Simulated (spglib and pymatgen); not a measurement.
Simulated powder pattern, Cu Kα1, λ = 1.54056 Å (kinematic, ideal powder, no thermal factors, no anomalous dispersion; the 14 strongest lines at most, above 1 %, up to 2θ = 90°):

| 2θ (°) | I/Imax (%) |
|---|---|
| 31.29 | 14 |
| 33.01 | 9.7 |
| 35.36 | 10 |
| 41.48 | 7.3 |
| 44.59 | 56 |
| 44.72 | 59 |
| 44.87 | 55 |
| 46.78 | 100 |
| 46.79 | 48 |
| 66.52 | 14 |
| 66.71 | 14 |
| 66.94 | 13 |
| 74.80 | 12 |
| 86.90 | 11 |

Question: Pick the candidate that matches the pattern.
A) Ni3Sn4, C2/m (No. 12), a = 12.2102 Å, b = 4.0546 Å, c = 5.1959 Å, α = γ = 90.00°, β = 105.03°
B) Ni2Ge, P6₃/mmc (No. 194), a = b = 3.9798 Å, c = 5.0239 Å, α = β = 90.00°, γ = 120.00°
C) Ni5Ge3, C2 (No. 5), a = 10.8882 Å, b = 6.7216 Å, c = 6.3650 Å, α = γ = 90.00°, β = 121.57°
D) Ni5Ge3, C2/c (No. 15), a = 10.7170 Å, b = 6.6740 Å, c = 6.3072 Å, α = γ = 90.00°, β = 120.90°

Answer: C, Ni5Ge3, C2 (No. 5), a = 10.8882 Å, b = 6.7216 Å, c = 6.3650 Å, α = γ = 90.00°, β = 121.57°

Other candidates: Ni5Ge3, DFT-relaxed, Materials Project mp-1428; Ni2Ge, DFT-relaxed, Materials Project mp-1594; Ni3Sn4, DFT-relaxed, Materials Project mp-20174.

The structure is the DFT-relaxed one (GGA, GGA+U or r2SCAN) of Materials Project entry mp-1106111. (spglib and pymatgen; tolerance 0.01 Å.)
